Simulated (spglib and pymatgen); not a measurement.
A powder of Nd₂Mo₂O₇ is cubic.

Simulated powder pattern, Mo Kα, λ = 0.71073 Å (kinematic, ideal powder, no thermal factors, no anomalous dispersion; the 18 strongest lines at most, above 1 %, up to 2θ = 45°):

```
2θ (°)  I/Imax (%)
------  ----------
6.73           2.5
12.91          1.1
13.49          100
15.58           33
16.99          5.2
20.29          2.1
22.11           53
23.14          1.3
25.99           50
27.16           12
31.47          8.3
32.21          1.0
34.37           21
35.30           17
38.79           15
41.25           15
```

Question: Index the lines and give the lattice centring and cell parameters.

Answer: Centring F, a = b = c = 10.4844 Å, α = β = γ = 90.00°. Lines: 6.73° (111), 12.91° (311), 13.49° (222), 15.58° (400), 16.99° (331), 20.29° (511)+(333), 22.11° (440), 23.14° (531), 25.99° (622), 27.16° (444), 31.47° (800), 32.21° (733), 34.37° (662), 35.30° (840), 38.79° (844), 41.25° (10 2 2)+(666). The structure behind the pattern has space group Fd-3m, origin choice 1 (No. 227); the lines alone need not fix it.

Coordinates from mp-33803 of the Materials Project (computed, not measured). (spglib and pymatgen; tolerance 0.01 Å.)
